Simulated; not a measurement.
A run for the program: R-B3LYP-D3(BJ)/def2-TZVP on C4H11N (SMILES CCCCN).

Input for the program:
```yaml
crystal:
  periodic: [false, false, false]
  atoms:
    - {symbol: C, position_ang: [-1.81048575, -0.10926394, 0.50875309]}
    - {symbol: C, position_ang: [-0.76883038, 0.86693051, -0.02562514]}
    - {symbol: C, position_ang: [0.24366857, 0.21298838, -0.96823646]}
    - {symbol: C, position_ang: [1.14911024, -0.83328612, -0.29661165]}
    - {symbol: N, position_ang: [1.99711558, -0.33950951, 0.77238202]}
    - {symbol: H, position_ang: [-1.35169278, -0.86995718, 1.13536688]}
    - {symbol: H, position_ang: [-2.32309933, -0.60436235, -0.31321092]}
    - {symbol: H, position_ang: [-2.55029391, 0.41945889, 1.10591894]}
    - {symbol: H, position_ang: [-1.27859362, 1.66518527, -0.57095426]}
    - {symbol: H, position_ang: [-0.24511286, 1.33483807, 0.81244485]}
    - {symbol: H, position_ang: [-0.29097392, -0.26989244, -1.78888503]}
    - {symbol: H, position_ang: [0.87712743, 0.99436894, -1.39916886]}
    - {symbol: H, position_ang: [1.80692747, -1.26299409, -1.05838300]}
    - {symbol: H, position_ang: [0.54280538, -1.64427796, 0.11267512]}
    - {symbol: H, position_ang: [1.43106017, 0.01240290, 1.53697306]}
    - {symbol: H, position_ang: [2.57126773, 0.42737065, 0.43656136]}
basis:
  gaussian:
    orbitals: def2-TZVP
hamiltonian:
  xc: b3lyp
  dispersion: d3bj
relax: {f_tol: 0.003, max_steps: 120}
scf: {lower_state_search: off}
```

It printed:

```
WARN dft: RAYON_NUM_THREADS=2 ignored (pool sized by the plan → 2); use --threads N
Functional definition: B3LYP
these checks for a lower state are left out or cut short: stability, starts, cluster_reference, orbital_swaps, neighbouring_geometries, increment
integrals: 0.14 GiB planned
1359 factors; their error is unknown
mean field: 1.34 GiB planned
mean field evaluation 1: about -5804.2054 eV, gradient 8.4e1 eV
mean field evaluation 2: about -5788.2536 eV, gradient 1.2e2 eV
mean field evaluation 4: about -5820.1274 eV, gradient 4.9e0 eV
mean field evaluation 8: about -5820.1791 eV, gradient 9.5e-2 eV
mean field evaluation 16: about -5820.1406 eV, gradient 4.5e-4 eV
mean field -5820.14061837 eV, -213.8862226922 hartree, gradient 3.5e-6 eV, S^2 0.000000; 0 other end points of the search recorded, 0 dependent functions left out
the calculation of the forces begins
reference -5820.14091073 eV, -213.8862334361 hartree; 21, 21 occupied and 200, 200 virtual orbitals, 1359 factors
relax step   1: F+E_penalty+E_count = -5820.67004351 eV  Δ(F+E_penalty+E_count) = +0.000e0 eV  max|allowed force component| = 2.991e-1 eV/Å  Δτ_max = 0.0000 Å  (18 SCF iters, accepted)
these checks for a lower state are left out or cut short: stability, starts, cluster_reference, orbital_swaps, neighbouring_geometries, increment
integrals: 0.14 GiB planned
1359 factors; their error is unknown
mean field: 1.33 GiB planned
mean field -5820.15892430 eV, -213.8868954226 hartree, gradient 2.6e-6 eV, S^2 0.000000; 0 other end points of the search recorded, 0 dependent functions left out
the calculation of the forces begins
reference -5820.15921805 eV, -213.8869062178 hartree; 21, 21 occupied and 200, 200 virtual orbitals, 1359 factors
relax step   2: F+E_penalty+E_count = -5820.68354583 eV  Δ(F+E_penalty+E_count) = -1.350e-2 eV  max|allowed force component| = 1.163e-1 eV/Å  Δτ_max = 0.0409 Å  (20 SCF iters, accepted)
these checks for a lower state are left out or cut short: stability, starts, cluster_reference, orbital_swaps, neighbouring_geometries, increment
integrals: 0.14 GiB planned
1359 factors; their error is unknown
mean field: 1.33 GiB planned
mean field evaluation 32: about -5820.1595 eV, gradient 4.5e-4 eV
mean field -5820.15944852 eV, -213.8869146874 hartree, gradient 2.7e-6 eV, S^2 0.000000; 0 other end points of the search recorded, 0 dependent functions left out
the calculation of the forces begins
reference -5820.15974232 eV, -213.8869254842 hartree; 21, 21 occupied and 200, 200 virtual orbitals, 1359 factors
relax step   3: F+E_penalty+E_count = -5820.68463235 eV  Δ(F+E_penalty+E_count) = -1.087e-3 eV  max|allowed force component| = 4.362e-2 eV/Å  Δτ_max = 0.0127 Å  (20 SCF iters, accepted)
these checks for a lower state are left out or cut short: stability, starts, cluster_reference, orbital_swaps, neighbouring_geometries, increment
integrals: 0.14 GiB planned
1359 factors; their error is unknown
mean field: 1.33 GiB planned
mean field -5820.15939105 eV, -213.8869125752 hartree, gradient 2.7e-6 eV, S^2 0.000000; 0 other end points of the search recorded, 0 dependent functions left out
the calculation of the forces begins
reference -5820.15968487 eV, -213.8869233729 hartree; 21, 21 occupied and 200, 200 virtual orbitals, 1359 factors
relax step   4: F+E_penalty+E_count = -5820.68485901 eV  Δ(F+E_penalty+E_count) = -2.267e-4 eV  max|allowed force component| = 2.950e-2 eV/Å  Δτ_max = 0.0166 Å  (20 SCF iters, accepted)
these checks for a lower state are left out or cut short: stability, starts, cluster_reference, orbital_swaps, neighbouring_geometries, increment
integrals: 0.14 GiB planned
1359 factors; their error is unknown
mean field: 1.34 GiB planned
mean field -5820.15897182 eV, -213.8868971690 hartree, gradient 2.7e-6 eV, S^2 0.000000; 0 other end points of the search recorded, 0 dependent functions left out
the calculation of the forces begins
reference -5820.15926559 eV, -213.8869079646 hartree; 21, 21 occupied and 200, 200 virtual orbitals, 1359 factors
relax step   5: F+E_penalty+E_count = -5820.68499307 eV  Δ(F+E_penalty+E_count) = -1.341e-4 eV  max|allowed force component| = 3.285e-3 eV/Å  Δτ_max = 0.0131 Å  (20 SCF iters, accepted)
these checks for a lower state are left out or cut short: stability, starts, cluster_reference, orbital_swaps, neighbouring_geometries, increment
integrals: 0.14 GiB planned
1359 factors; their error is unknown
mean field: 1.34 GiB planned
mean field -5820.15856727 eV, -213.8868823019 hartree, gradient 2.7e-6 eV, S^2 0.000000; 0 other end points of the search recorded, 0 dependent functions left out
the calculation of the forces begins
reference -5820.15886105 eV, -213.8868930983 hartree; 21, 21 occupied and 200, 200 virtual orbitals, 1359 factors
relax step   6: F+E_penalty+E_count = -5820.68506002 eV  Δ(F+E_penalty+E_count) = -6.695e-5 eV  max|allowed force component| = 1.205e-2 eV/Å  Δτ_max = 0.0195 Å  (20 SCF iters, accepted)
these checks for a lower state are left out or cut short: stability, starts, cluster_reference, orbital_swaps, neighbouring_geometries, increment
integrals: 0.14 GiB planned
1359 factors; their error is unknown
mean field: 1.34 GiB planned
mean field -5820.15844322 eV, -213.8868777432 hartree, gradient 2.7e-6 eV, S^2 0.000000; 0 other end points of the search recorded, 0 dependent functions left out
the calculation of the forces begins
reference -5820.15873702 eV, -213.8868885402 hartree; 21, 21 occupied and 200, 200 virtual orbitals, 1359 factors
relax step   7: F+E_penalty+E_count = -5820.68507133 eV  Δ(F+E_penalty+E_count) = -1.131e-5 eV  max|allowed force component| = 5.624e-3 eV/Å  Δτ_max = 0.0050 Å  (20 SCF iters, accepted)
these checks for a lower state are left out or cut short: stability, starts, cluster_reference, orbital_swaps, neighbouring_geometries, increment
integrals: 0.14 GiB planned
1359 factors; their error is unknown
mean field: 1.34 GiB planned
mean field evaluation 64: about -5820.1950 eV, gradient 6.7e-1 eV
mean field -5820.15837591 eV, -213.8868752696 hartree, gradient 2.7e-6 eV, S^2 0.000000; 0 other end points of the search recorded, 0 dependent functions left out
the calculation of the forces begins
reference -5820.15866972 eV, -213.8868860669 hartree; 21, 21 occupied and 200, 200 virtual orbitals, 1359 factors
relax step   8: F+E_penalty+E_count = -5820.68507466 eV  Δ(F+E_penalty+E_count) = -3.334e-6 eV  max|allowed force component| = 1.714e-3 eV/Å  Δτ_max = 0.0032 Å  (21 SCF iters, accepted)
Total energy: -5820.68536847 eV, -213.9062418890 hartree
Atom 0 at    -1.796901    -0.100765     0.532725 Å, force    -0.000442     0.001008     0.000959 eV/Å
Atom 1 at    -0.775867     0.873778    -0.051395 Å, force    -0.000125    -0.001714     0.000432 eV/Å
Atom 2 at     0.248946     0.219061    -0.980482 Å, force     0.001137     0.000027    -0.001139 eV/Å
Atom 3 at     1.151727    -0.827661    -0.315242 Å, force    -0.001678     0.000772    -0.000342 eV/Å
Atom 4 at     1.982880    -0.360781     0.793411 Å, force     0.000720     0.001020     0.000666 eV/Å
Atom 5 at    -1.326192    -0.850221     1.171843 Å, force    -0.000111     0.000172    -0.000035 eV/Å
Atom 6 at    -2.327506    -0.633363    -0.260503 Å, force     0.000012    -0.000035    -0.000194 eV/Å
Atom 7 at    -2.539902     0.423194     1.136521 Å, force    -0.000296    -0.000492     0.000032 eV/Å
Atom 8 at    -1.301986     1.654760    -0.606963 Å, force     0.000492    -0.000222    -0.000020 eV/Å
Atom 9 at    -0.254742     1.389539     0.761387 Å, force    -0.000241     0.000205     0.000130 eV/Å
Atom 10 at    -0.276202    -0.256695    -1.816842 Å, force    -0.000177     0.000021    -0.000224 eV/Å
Atom 11 at     0.883065     0.997863    -1.418259 Å, force     0.000480     0.000045    -0.000421 eV/Å
Atom 12 at     1.815946    -1.250536    -1.073344 Å, force    -0.000199     0.000326     0.000180 eV/Å
Atom 13 at     0.549174    -1.660967     0.053604 Å, force     0.000064    -0.000307    -0.000040 eV/Å
Atom 14 at     1.412228    -0.042746     1.567495 Å, force     0.000215    -0.000310    -0.000042 eV/Å
Atom 15 at     2.555332     0.425541     0.506043 Å, force     0.000149    -0.000516     0.000056 eV/Å
Dipole moment:    -0.162436     0.223434    -0.085101 e Å
Checks for a lower state left out: stability, starts, cluster_reference, orbital_swaps, neighbouring_geometries, increment
```

Self-consistency was reached.

Cost: roughly 70 core-seconds.
